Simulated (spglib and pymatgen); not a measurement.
Space group R-3m, hexagonal axes (No. 166); a = b = 2.5669 Å, c = 25.1329 Å, α = β = 90.00°, γ = 120.00°

| atom | site | symmetry | x | y | z |
|---|---|---|---|---|---|
| Zn | 3a | -3m | 0.0000 | 0.0000 | 0.0000 |
| Cu | 6c | 3m | 0.0000 | 0.0000 | 0.2485 |
| Cu | 3b | -3m | 0.0000 | 0.0000 | 0.5000 |

**Question.** Generate every atomic position in the conventional cell.

**Answer.** 12 atoms, in fractional coordinates:

```json
[
 {"atom": "Zn", "x": "0.0000", "y": "0.0000", "z": "0.0000"},
 {"atom": "Zn", "x": "0.3333", "y": "0.6667", "z": "0.6667"},
 {"atom": "Zn", "x": "0.6667", "y": "0.3333", "z": "0.3333"},
 {"atom": "Cu", "x": "0.0000", "y": "0.0000", "z": "0.2485"},
 {"atom": "Cu", "x": "0.0000", "y": "0.0000", "z": "0.7515"},
 {"atom": "Cu", "x": "0.3333", "y": "0.6667", "z": "0.4182"},
 {"atom": "Cu", "x": "0.3333", "y": "0.6667", "z": "0.9152"},
 {"atom": "Cu", "x": "0.6667", "y": "0.3333", "z": "0.0848"},
 {"atom": "Cu", "x": "0.6667", "y": "0.3333", "z": "0.5818"},
 {"atom": "Cu", "x": "0.0000", "y": "0.0000", "z": "0.5000"},
 {"atom": "Cu", "x": "0.3333", "y": "0.6667", "z": "0.1667"},
 {"atom": "Cu", "x": "0.6667", "y": "0.3333", "z": "0.8333"}
]
```

Structure: Materials Project mp-1215529, relaxed with DFT. Analysis: spglib and pymatgen, 0.01 Å.
